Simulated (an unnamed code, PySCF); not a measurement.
Process, species as SMILES: [C][CH2] + 3 [H][H] (H2) -> 2 C (CH4)
Structures are relaxed separately at B3LYP-D3(BJ)/def2-TZVP in the unnamed code. Unstable Hartree-Fock reference: [C][CH2].

Property: energy of full hydrogenation (enthalpy at 298 K, with B3LYP-D3(BJ) rigid-rotor harmonic-oscillator terms from PySCF), in kcal/mol. Valence correlation only, unless marked. No spin-orbit coupling. Non-relativistic. CBS marks a two-point X^-3 extrapolation of the correlation energy; Hartree-Fock from the larger set.

```json
[
 {"level": "BP86-D3(BJ)/def2-TZVPD", "program": "PySCF + dftd3", "energy of full hydrogenation (kcal/mol)": "…"},
 {"level": "r2SCAN-D3(BJ)/def2-TZVPD", "program": "unnamed code + dftd3", "energy of full hydrogenation (kcal/mol)": "-139.2"},
 {"level": "PBE0/STO-3G", "program": "unnamed code", "energy of full hydrogenation (kcal/mol)": "-185.9"},
 {"level": "PBE0/def2-TZVP", "program": "unnamed code", "energy of full hydrogenation (kcal/mol)": "-143.7"},
 {"level": "PBE0/def2-TZVPD", "program": "unnamed code", "energy of full hydrogenation (kcal/mol)": "-143.5"},
 {"level": "PBE0/def2-QZVPP", "program": "unnamed code", "energy of full hydrogenation (kcal/mol)": "…"},
 {"level": "r2SCANh/def2-TZVPD", "program": "unnamed code", "energy of full hydrogenation (kcal/mol)": "-140.9"},
 {"level": "M06-2X/def2-TZVPD", "program": "PySCF", "energy of full hydrogenation (kcal/mol)": "…"},
 {"level": "CAM-B3LYP/def2-TZVPD", "program": "unnamed code", "energy of full hydrogenation (kcal/mol)": "-137.7"},
 {"level": "wB97X/def2-TZVPD", "program": "unnamed code", "energy of full hydrogenation (kcal/mol)": "-141.0"},
 {"level": "B2GP-PLYP-D3(BJ)/def2-TZVPD", "program": "unnamed code + dftd3", "energy of full hydrogenation (kcal/mol)": "-136.0"},
 {"level": "PBE-QIDH/def2-TZVPD", "program": "unnamed code", "energy of full hydrogenation (kcal/mol)": "…"},
 {"level": "SCS-MP2/cc-pVDZ", "program": "unnamed code", "energy of full hydrogenation (kcal/mol)": "-136.1"},
 {"level": "CCSD/STO-3G", "program": "unnamed code", "energy of full hydrogenation (kcal/mol)": "-154.9"},
 {"level": "CCSD(T)/CBS(def2-TZVPPD,def2-QZVPPD)", "program": "unnamed code", "energy of full hydrogenation (kcal/mol)": "-134.5"}
]
```

Task: What belongs in the gaps?

Result: 
- BP86-D3(BJ)/def2-TZVPD, energy of full hydrogenation (kcal/mol): -134.0
- PBE0/def2-QZVPP, energy of full hydrogenation (kcal/mol): -144.1
- M06-2X/def2-TZVPD, energy of full hydrogenation (kcal/mol): -133.9
- PBE-QIDH/def2-TZVPD, energy of full hydrogenation (kcal/mol): -144.5
